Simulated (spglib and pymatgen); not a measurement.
**CeYRh₄: a form to analyse**

```
CELL_PARAMETERS angstrom
      0.00000     3.79652     3.79652
      3.79652     0.00000     3.79652
      3.79652     3.79652     0.00000
ATOMIC_POSITIONS crystal
  Ce 0.25000 0.25000 0.25000
  Y  0.00000 0.00000 0.00000
  Rh 0.62515 0.12455 0.62515
  Rh 0.62515 0.62515 0.12455
  Rh 0.62515 0.62515 0.62515
  Rh 0.12455 0.62515 0.62515
```

Problem. Write the same structure as an XYZ file.

Solution. 
```xyz
6
Lattice="0.0000 3.7965 3.7965 3.7965 0.0000 3.7965 3.7965 3.7965 0.0000" Properties=species:S:1:pos:R:3 pbc="T T T"
Ce     1.8983     1.8983     1.8983
Y      0.0000     0.0000     0.0000
Rh     2.8463     4.7468     2.8463
Rh     2.8463     2.8463     4.7468
Rh     4.7468     4.7468     4.7468
Rh     4.7468     2.8463     2.8463
```

The structure is the DFT-relaxed one (GGA, GGA+U or r2SCAN) of Materials Project entry mp-1226466. Analysis: spglib and pymatgen, 0.01 Å.
